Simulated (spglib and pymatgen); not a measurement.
# Sc2InCu2 in P4/mbm

Space group P4/mbm (No. 127); a = 7.1746 Å, b = 7.1746 Å, c = 3.4908 Å, α = 90.00°, β = 90.00°, γ = 90.00°

```tsv
atom	site	symmetry	x	y	z
Sc	4g	m.2m	0.1673	0.3327	0.0000
In	2b	4/m..	0.5000	0.5000	0.5000
Cu	4h	m.2m	0.3763	0.1237	0.5000
```

### Question
Do the factor-group analysis of the Γ-point phonons.

### Answer
Point group 4/mmm, 10 atoms in the primitive cell, 30 modes. Γ = 2A1g + 2A2g + 2B1g + 2B2g + 2Eg + A1u + 3A2u + 2B1u + 6Eu. Acoustic: A2u + Eu. IR active: 2A2u + 5Eu. Raman active: 2A1g + 2B1g + 2B2g + 2Eg. Silent: 2A2g + A1u + 2B1u. (Labels as in phonopy's character tables, standard setting.)

### Question
Which tensor components does the point group allow?

### Answer
- Point group: 4/mmm
- Centre of inversion: yes
- Chiral (Sohncke) group: no
- Spontaneous polarisation: forbidden
- Dielectric tensor: 2 independent; non-zero ε11, ε22, ε33
- Piezoelectric tensor: all zero
- Elastic tensor: 6 independent; non-zero C11, C12, C13, C22, C23, C33, C44, C55, C66

(Cartesian frame: a along x, b in the xy plane; Voigt indices.)

The structure is the DFT-relaxed one (GGA, GGA+U or r2SCAN) of Materials Project entry mp-1078544. By spglib and pymatgen, symprec 0.01 Å.
